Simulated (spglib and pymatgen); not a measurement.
Zr3P in P4₂/n

Space group P4₂/n, origin choice 1 (No. 86); a = b = 10.840 Å, c = 5.371 Å, α = β = γ = 90.00°

```json
[
 {"atom": "Zr", "site": "8g", "symmetry": "1", "x": "0.0274", "y": "0.1370", "z": "0.7212"},
 {"atom": "Zr", "site": "8g", "symmetry": "1", "x": "0.2846", "y": "0.1797", "z": "0.0150"},
 {"atom": "Zr", "site": "8g", "symmetry": "1", "x": "0.5847", "y": "0.1072", "z": "0.0377"},
 {"atom": "P", "site": "8g", "symmetry": "1", "x": "0.0410", "y": "0.2062", "z": "0.2129"}
]
```

### Question
Can this crystal be polar, piezoelectric or chiral, and how many independent tensor components has it?

### Answer
- Point group = 4/m
- Centre of inversion = yes
- Chiral (Sohncke) group = no
- Spontaneous polarisation = forbidden
- Dielectric tensor = 2 independent; non-zero ε11, ε22, ε33
- Piezoelectric tensor = all zero
- Elastic tensor = 7 independent; non-zero C11, C12, C13, C16, C22, C23, C26, C33, C44, C55, C66

(Cartesian frame: a along x, b in the xy plane; Voigt indices.)

Coordinates from mp-22447 of the Materials Project (computed, not measured). By spglib and pymatgen, symprec 0.01 Å.
